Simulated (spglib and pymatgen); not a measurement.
Total pair distribution g(r) of the ideal crystal, all pairs weighted alike, broadened by a Gaussian of σ = 0.08 Å:

```
r (Å) | g(r)
      2.3 |  0.00
      2.4 |  0.08
      2.5 | #### 0.71
      2.6 | ############ 1.99
      2.7 | ################### 3.15
      2.8 | ########### 1.83
      2.9 | ## 0.38
      3.0 | ########## 1.66
      3.1 | ############################## 5.09
      3.2 | ########################## 4.47
      3.3 | ########### 1.82
      3.4 | ## 0.37
      3.5 |  0.02
      3.6 |  0.00
      3.7 |  0.00
      3.8 |  0.00
      3.9 |  0.00
      4.0 |  0.00
      4.1 |  0.00
      4.2 |  0.00
      4.3 |  0.01
      4.4 | # 0.18
      4.5 | ####### 1.14
      4.6 | ############# 2.20
      4.7 | ######### 1.56
      4.8 | ########## 1.66
      4.9 | ############### 2.55
      5.0 | ########### 1.90
      5.1 | ### 0.46
      5.2 | ##### 0.82
      5.3 | ########### 1.90
      5.4 | ########## 1.77
      5.5 | ##### 0.86
      5.6 | # 0.19
      5.7 | # 0.09
      5.8 | ## 0.27
      5.9 | ####### 1.27
      6.0 | ########### 1.88
```

Task: To which candidate does the pair distribution belong?
(A) OsO4, C2 (No. 5), a = 9.3313 Å, b = 4.7927 Å, c = 4.9267 Å, α = γ = 90.00°, β = 119.19°
(B) Gd2O3, P-3m1 (No. 164), a = b = 3.7285 Å, c = 5.8941 Å, α = β = 90.00°, γ = 120.00°
(C) HfOs, Pm-3m (No. 221), a = b = c = 3.2435 Å, α = β = γ = 90.00°
(D) GdOs2, P6₃/mmc (No. 194), a = b = 5.2966 Å, c = 8.9723 Å, α = β = 90.00°, γ = 120.00°

Result: D, GdOs2, P6₃/mmc (No. 194), a = b = 5.2966 Å, c = 8.9723 Å, α = β = 90.00°, γ = 120.00°

Other candidates: HfOs, DFT-relaxed, Materials Project mp-11452; OsO4, DFT-relaxed, Materials Project mp-551905; Gd2O3, DFT-relaxed, Materials Project mp-20470.

Structure: Materials Project mp-510184, relaxed with DFT. (spglib and pymatgen; tolerance 0.01 Å.)
